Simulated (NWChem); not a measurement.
System: C2H4BFN2; SMILES N#CCB(N)F

```xyz
10

N      0.2492     2.6125     0.0000
C     -0.3553     1.6077     0.0000
C     -1.0065     0.3085     0.0000
B      0.0370    -0.9072     0.0000
N      1.4197    -0.7138     0.0000
F     -0.4757    -2.1568     0.0000
H     -1.6699     0.2137    -0.8873
H     -1.6699     0.2137     0.8873
H      1.8383     0.2175     0.0000
H      2.0864    -1.4857     0.0000
```
Atoms are numbered in this order, from 1.

Computed with NWChem. Pople sets run with spherical d functions. Geometry: optimised at PBE-D3(BJ)/def2-SVP.

**Question.** Taking PBE0/6-311++G** as the yardstick, which of these has the fewest basis functions while keeping “dipole (D)” within 0.05 D of it: PBE0/6-31+G*; PBE0/STO-3G; PBE0/6-311G**; PBE0/6-31G*; PBE0/3-21G?

**Answer.** PBE0/6-31+G*.
```
level            basis functions  dipole (D)  relative time (rough)
---------------  ---------------  ----------  ---------------------
PBE0/STO-3G                   34        2.71                      1
PBE0/3-21G                    62        2.30                      1
PBE0/6-31G*                   92        2.50                      4
PBE0/6-31+G*                 116        2.42                     10
PBE0/6-311G**                132        2.42                     10
PBE0/6-311++G**              160        2.42                     20
```

The yardstick is one finite set, not the basis-set limit.
